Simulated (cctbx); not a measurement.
**A disordered crystal of nominal CrIr2**

Cell a = 11.2010 Å, b = 4.5640 Å, c = 5.5980 Å, α = 90.00°, β = 114.39°, γ = 90.00°; space group C2/m (no. 12); nominal formula CrIr2.

Simulated single-crystal data (cctbx): synchrotron X-rays, λ = 0.7749 Å, to d = 0.77 Å, 50 % of the full sphere, strongest reflection 70000 counts, noise from counting, a 2 % proportional error and a noise floor of 15 counts (s.d.); no absorption.

With every site full:

```text
Rint 0.014, 297 unique reflections to 0.77 A
cycle     R1     wR2    GooF  max shift (A)
   1  0.0726  0.1618   7.420   0.00394
   2  0.0151  0.0359   1.648   0.00001
final R1 0.0151 wR2 0.0359 GooF 1.648  parameters 18  data/parameter 16.5
atom        x        y        z      Ueq    occ   su(xyz)  su(Uiso or U11)
Ir1    0.47623  0.00000  0.74244   0.0126  1.000  0.00007  0.0002
Ir2    0.35309  0.50000  0.89751   0.0153  1.000  0.00007  0.0002
Cr1    0.18740  0.00000  0.62633   0.0303  1.000  0.00043  0.0010
difference map: max 1.01 min -2.31 rms 0.35
Q1    0.0822  0.0000  0.4825    4    1.06  1.12 A from Cr1
Q2    0.0000  0.0000  0.5000    2    0.98  1.92 A from Cr1
Q3    0.2297  0.5000  0.7498    4    0.90  1.28 A from Ir2
Q4    0.0331  0.0000  0.9767    4    0.86  1.17 A from Ir2
Q5    0.1906  0.5000  0.2076    4    0.84  1.30 A from Cr1
Q6    0.0000  0.1548  0.0000    4    0.80  1.66 A from Ir2
```

With the occupancies of the suspect sites free, each still typed as its main element:

```text
Rint 0.014, 297 unique reflections to 0.77 A
cycle     R1     wR2    GooF  max shift (A)
   1  0.0496  0.1300   5.970   0.00044
  15  0.0095  0.0222   1.022   0.00003
final R1 0.0095 wR2 0.0222 GooF 1.020  parameters 19  data/parameter 15.6
atom        x        y        z      Ueq    occ   su(xyz)  su(Uiso or U11)
Ir1    0.47620  0.00000  0.74243   0.0122  1.000  0.00004  0.0001
Ir2    0.35309  0.50000  0.89745   0.0148  1.000  0.00005  0.0001
Cr1    0.18733  0.00000  0.62663   0.0221  0.866  0.00027  0.0008
su of occupancy Cr1: 0.007
difference map: max 0.85 min -0.67 rms 0.22
Q1    0.2286  0.5000  0.7458    4    0.87  1.30 A from Ir2
Q2    0.0797  0.0000  0.4713    4    0.86  1.16 A from Cr1
Q3    0.0126  0.0000  0.5646    4    0.85  1.84 A from Cr1
Q4    0.1862  0.5000  0.2026    4    0.82  1.34 A from Cr1
Q5    0.2309  0.0000  0.1364    4    0.75  0.88 A from Ir2
Q6    0.1265  0.2918  0.6855    8    0.75  1.59 A from Cr1
```

**Question.** What is the disorder?

X-rays count electrons. Cr1 refines to 0.866(0.007), or 20.8 electrons; the site truly holds 0.85 Cr, 20.4 electrons, which is 0.850 of Cr. A value under 1 can't tell vacancies from a lighter guest, and one over 1 needs a heavier guest; chemistry or a second radiation must settle which. Occupancy correlates with U and the scale, so the match is approximate.

Freeing them takes R1 from 0.0151 to 0.0095 and GooF from 1.65 to 1.02.

The model was made for the exercise: a known structure type with other elements put in, its volume estimated, not relaxed; displacement parameters are assumed.

Measured cost of the runs behind these results (cctbx, CrIr2), all on 1 thread of Arm Neoverse N1, shared host:

| run | wall time |
| --- | --- |
| refinement (altered settings) | 0.5 s |
| refinement | 1.1 s |

[Middle refinement cycles are left out of these outputs.]

[Logs are printed without paths, hosts, clocks, repeated set-up lines and the standing remarks that a program may print on its own settings, such as how far it seeks lower states.]
